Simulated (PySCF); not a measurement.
Gas-phase reaction: GeSe + 2 F + H₂ → H₂Se + GeF₂

Method: PySCF energies plus ideal-gas RRHO corrections (1 bar). † marks an energy on the PBE0/def2-TZVP geometry and frequencies; other levels use their own. MP2 and CCSD(T) freeze the core. 6-31G* has spherical d functions here. Open shells (unrestricted): F (multiplicity 2, electronic degeneracy 6); the rest are closed-shell singlets. Spin-orbit splitting is ignored; it lowers the true energy and changes the entropy of F. B3LYP is the form with VWN-RPA correlation. Ge, Se: all electrons, no relativistic terms. MP2 isn't extrapolated to the basis-set limit; its ΔH°(298 K) is -764.8 kJ in def2-SVP and -818.3 kJ in def2-TZVPP. CCSD(T) isn't extrapolated to the basis-set limit; its ΔH°(298 K) is -720.8 kJ in def2-SVP and -770.6 kJ in def2-TZVPP. The harmonic model lacks anharmonicity and excited electronic states, which grow with temperature; levels with a mode under 35 cm⁻¹ are left out.

```json
[
 {"level": "B3LYP/6-31G*", "ΔE electronic, kJ": "-774", "ΔH°(298 K), kJ": "-767", "ΔS°(298 K), J/K": "-208", "ΔG°(800 K), kJ": "-595"},
 {"level": "B3LYP/def2-TZVP†", "ΔE electronic, kJ": "-791", "ΔH°(298 K), kJ": "-783", "ΔS°(298 K), J/K": "-209", "ΔG°(800 K), kJ": "-611"},
 {"level": "CCSD(T)/def2-SVP†", "ΔE electronic, kJ": "-729", "ΔH°(298 K), kJ": "-721", "ΔS°(298 K), J/K": "-209", "ΔG°(800 K), kJ": "-549"},
 {"level": "HF/6-31G*", "ΔE electronic, kJ": "-529", "ΔH°(298 K), kJ": "-519", "ΔS°(298 K), J/K": "-210", "ΔG°(800 K), kJ": "-346"},
 {"level": "M06-2X/def2-TZVP†", "ΔE electronic, kJ": "-813", "ΔH°(298 K), kJ": "-805", "ΔS°(298 K), J/K": "-209", "ΔG°(800 K), kJ": "-633"},
 {"level": "MP2/def2-TZVPP†", "ΔE electronic, kJ": "-826", "ΔH°(298 K), kJ": "-818", "ΔS°(298 K), J/K": "-209", "ΔG°(800 K), kJ": "-646"},
 {"level": "PBE0/def2-QZVP†", "ΔE electronic, kJ": "-795", "ΔH°(298 K), kJ": "-787", "ΔS°(298 K), J/K": "-209", "ΔG°(800 K), kJ": "-615"},
 {"level": "PBE0/def2-TZVP", "ΔE electronic, kJ": "-789", "ΔH°(298 K), kJ": "-781", "ΔS°(298 K), J/K": "-209", "ΔG°(800 K), kJ": "-609"},
 {"level": "LDA/def2-TZVP†", "ΔE electronic, kJ": "-986", "ΔH°(298 K), kJ": "-979", "ΔS°(298 K), J/K": "-209", "ΔG°(800 K), kJ": "-806"},
 {"level": "ωB97M-V/def2-TZVP†", "ΔE electronic, kJ": "-818", "ΔH°(298 K), kJ": "-810", "ΔS°(298 K), J/K": "-209", "ΔG°(800 K), kJ": "-638"}
]
```
ΔH° is lowest at LDA/def2-TZVP† and highest at HF/6-31G*. No reference value is set beside these.
